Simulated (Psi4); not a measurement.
pentachlorodisilane (HCl₅Si₂), singlet, geometry from GFN2-xTB; HF/STO-3G (Psi4).

Here is a job for Psi4.
```
memory 2 GB

molecule mol {
0 1
Cl    1.890461   -1.956794    0.615310
Si    1.412863   -0.235831   -0.306890
Cl    2.418631    1.271508    0.562936
Si   -0.888800    0.141942   -0.211094
Cl   -1.627867    0.255634    1.668279
Cl   -1.348864    1.874072   -1.154437
Cl   -1.874488   -1.347419   -1.166197
H     1.879260   -0.334562   -1.688356
}

set {
  basis sto-3g
  reference rhf
  damping_percentage 50
}

energy('scf')
print_variables()
```

It wrote (shortened):

```
   => Loading Basis Set <=

    Name: STO-3G
    Role: ORBITAL
    Keyword: BASIS

         ---------------------------------------------------------
                                   SCF
               by Justin Turney, Rob Parrish, Andy Simmonett
                          and Daniel G. A. Smith
                              RHF Reference
         ---------------------------------------------------------

  ==> Geometry <==

    Molecular point group: c1
    Full point group: C1

    Geometry (in Angstrom), charge = 0, multiplicity = 1:

       Center              X                  Y                   Z               Mass
    ------------   -----------------  -----------------  -----------------  -----------------
         CL           1.900822778743    -1.958640838189     0.605833809971    34.968852682000
         SI           1.423224778743    -0.237677838189    -0.316366190029    27.976926534650
         CL           2.428992778743     1.269661161811     0.553459809971    34.968852682000
         SI          -0.878438221257     0.140095161811    -0.220570190029    27.976926534650
         CL          -1.617505221257     0.253787161811     1.658802809971    34.968852682000
         CL          -1.338502221257     1.872225161811    -1.163913190029    34.968852682000
         CL          -1.864126221257    -1.349265838189    -1.175673190029    34.968852682000
         H            1.889621778743    -0.336408838189    -1.697832190029     1.007825032230

  Running in c1 symmetry.

  Rotational constants: A =      0.02962  B =      0.01831  C =      0.01535 [cm^-1]
  Rotational constants: A =    888.01738  B =    549.00639  C =    460.15006 [MHz]
  Nuclear repulsion =  940.553828188686225

  Charge       = 0
  Multiplicity = 1
  Electrons    = 114
  Nalpha       = 57
  Nbeta        = 57

  ==> Algorithm <==

  SCF Algorithm Type is DF.
  DIIS enabled.
  MOM disabled.
  Fractional occupation disabled.
  Guess Type is SAD.
  Energy threshold   = 1.00e-06
  Density threshold  = 1.00e-06
  Integral threshold = 1.00e-12

  ==> Primary Basis <==

  Basis Set: STO-3G
    Blend: STO-3G
    Number of shells: 36
    Number of basis functions: 64
    Number of Cartesian functions: 64
    Spherical Harmonics?: true
    Max angular momentum: 1

   => Loading Basis Set <=

    Name: (STO-3G AUX)
    Role: JKFIT
    Keyword: DF_BASIS_SCF

  ==> Integral Setup <==

  SCF_SUBTYPE=INCORE selected. In-core MEM_DF algorithm will be used.
  Using in-core AOs.

  ==> MemDFJK: Density-Fitted J/K Matrices <==

    J tasked:                   Yes
    K tasked:                   Yes
    wK tasked:                   No
    Algorithm:                 Core
    Schwarz Cutoff:           1E-12
    Mask sparsity (%):      19.9707
    Fitting Condition:        1E-10

   => Auxiliary Basis Set <=

  Basis Set: (STO-3G AUX)
    Blend: DEF2-UNIVERSAL-JKFIT
    Number of shells: 272
    Number of basis functions: 914
    Number of Cartesian functions: 1105
    Spherical Harmonics?: true
    Max angular momentum: 4

  Minimum eigenvalue in the overlap matrix is 2.9190528627E-01.
  Reciprocal condition number of the overlap matrix is 1.5297770300E-01.
    Using symmetric orthogonalization.

  ==> Pre-Iterations <==

  SCF Guess: Superposition of Atomic Densities via on-the-fly atomic UHF (no occupation information).

   -------------------------
    Irrep   Nso     Nmo
   -------------------------
     A         64      64
   -------------------------
    Total      64      64
   -------------------------

  ==> Iterations <==

                           Total Energy        Delta E     RMS |[F,P]|

   @DF-RHF iter SAD: -2842.72715650531154   -2.84273e+03   0.00000e+00
   @DF-RHF iter   1: -2844.76424137167305   -2.03708e+00   6.86330e-03 ADIIS/DIIS
   @DF-RHF iter   2: -2844.96025632398232   -1.96015e-01   1.77375e-03 ADIIS/DIIS/DAMP=50%
   @DF-RHF iter   3: -2845.21373363180146   -2.53477e-01   7.83119e-04 ADIIS/DIIS/DAMP=50%
[...]
   @DF-RHF iter  72: -2844.97105320614719    1.54417e-04   2.06335e-05 DIIS/DAMP=50%
   @DF-RHF iter  73: -2844.97099843679416    5.47694e-05   1.74241e-05 DIIS/DAMP=50%
   @DF-RHF iter  74: -2844.97099668281862    1.75398e-06   1.64609e-05 DIIS/DAMP=50%
   @DF-RHF iter  75: -2844.97102058458313   -2.39018e-05   1.53527e-05 DIIS/DAMP=50%
   @DF-RHF iter  76: -2844.97100269718521    1.78874e-05   1.37084e-05 DIIS/DAMP=50%
   @DF-RHF iter  77: -2844.97097964761861    2.30496e-05   1.30962e-05 DIIS/DAMP=50%
   @DF-RHF iter  78: -2844.97102709534011   -4.74477e-05   1.28369e-05 DIIS/DAMP=50%
   @DF-RHF iter  79: -2844.97112247809537   -9.53828e-05   9.71533e-06 DIIS/DAMP=50%
   @DF-RHF iter  80: -2844.97107575643804    4.67217e-05   3.50474e-06 DIIS/DAMP=50%
   @DF-RHF iter  81: -2844.97104909934205    2.66571e-05   9.76634e-07 DIIS/DAMP=50%
   @DF-RHF iter  82: -2844.97089990177892    1.49198e-04   1.92581e-06 DIIS/DAMP=50%
   @DF-RHF iter  83: -2844.97035811799969    5.41784e-04   8.70208e-06 DIIS/DAMP=50%
   @DF-RHF iter  84: -2844.97105316437501   -6.95046e-04   2.79645e-05 DIIS/DAMP=50%
   @DF-RHF iter  85: -2844.97096853035328    8.46340e-05   2.58826e-05 DIIS/DAMP=50%
   @DF-RHF iter  86: -2844.97101793995444   -4.94096e-05   2.60218e-05 DIIS/DAMP=50%
   @DF-RHF iter  87: -2844.97101843115388   -4.91199e-07   2.44432e-05 DIIS/DAMP=50%
   @DF-RHF iter  88: -2844.97103183959780   -1.34084e-05   2.26534e-05 DIIS/DAMP=50%
   @DF-RHF iter  89: -2844.97105603013506   -2.41905e-05   2.01292e-05 DIIS/DAMP=50%
   @DF-RHF iter  90: -2844.97102435495299    3.16752e-05   1.70184e-05 DIIS/DAMP=50%
   @DF-RHF iter  91: -2844.97100115542344    2.31995e-05   1.53293e-05 DIIS/DAMP=50%
   @DF-RHF iter  92: -2844.97101415006000   -1.29946e-05   1.43914e-05 DIIS/DAMP=50%
   @DF-RHF iter  93: -2844.97106219234365   -4.80423e-05   1.26089e-05 DIIS/DAMP=50%
   @DF-RHF iter  94: -2844.97109493727930   -3.27449e-05   9.20887e-06 DIIS/DAMP=50%
   @DF-RHF iter  95: -2844.97100139857139    9.35387e-05   5.83593e-06 DIIS/DAMP=50%
   @DF-RHF iter  96: -2844.97068906031245    3.12338e-04   6.81938e-06 DIIS/DAMP=50%
   @DF-RHF iter  97: -2844.97112156770936   -4.32507e-04   1.27727e-05 DIIS/DAMP=50%
   @DF-RHF iter  98: -2844.97096497711027    1.56591e-04   7.94757e-06 DIIS/DAMP=50%
   @DF-RHF iter  99: -2844.97098622560497   -2.12485e-05   7.59311e-06 DIIS/DAMP=50%
   @DF-RHF iter 100: -2844.97096179472783    2.44309e-05   7.84820e-06 DIIS/DAMP=50%

PsiException: Could not converge SCF iterations in 100 iterations.

  Failed to converge.

Traceback (most recent call last):
  File "psi4", line 375, in <module>
  File "<string>", line 30, in <module>
  File "site-packages/psi4/driver/driver.py", line 533, in energy
  File "site-packages/psi4/driver/procrouting/proc.py", line 2760, in run_scf
  File "site-packages/psi4/driver/procrouting/proc.py", line 2047, in scf_helper
  File "site-packages/psi4/driver/procrouting/scf_proc/scf_iterator.py", line 93, in scf_compute_energy
  File "site-packages/psi4/driver/procrouting/scf_proc/scf_iterator.py", line 86, in scf_compute_energy
  File "site-packages/psi4/driver/procrouting/scf_proc/scf_iterator.py", line 609, in scf_iterate

psi4.driver.p4util.exceptions.SCFConvergenceError: Could not converge SCF iterations in 100 iterations.

Printing out the relevant lines from the Psithon --> Python processed input file:
    ""","mol")
    core.IO.set_default_namespace("mol")
    core.set_global_option("BASIS", "sto-3g")
    core.set_global_option("REFERENCE", "rhf")
    core.set_global_option("DAMPING_PERCENTAGE", 50)
--> energy('scf')
    print_variables()

!-------------------------------------------------------!
!                                                       !
!  Could not converge SCF iterations in 100 iterations. !
!                                                       !
!-------------------------------------------------------!
```

The run did not converge; its last values are not results.
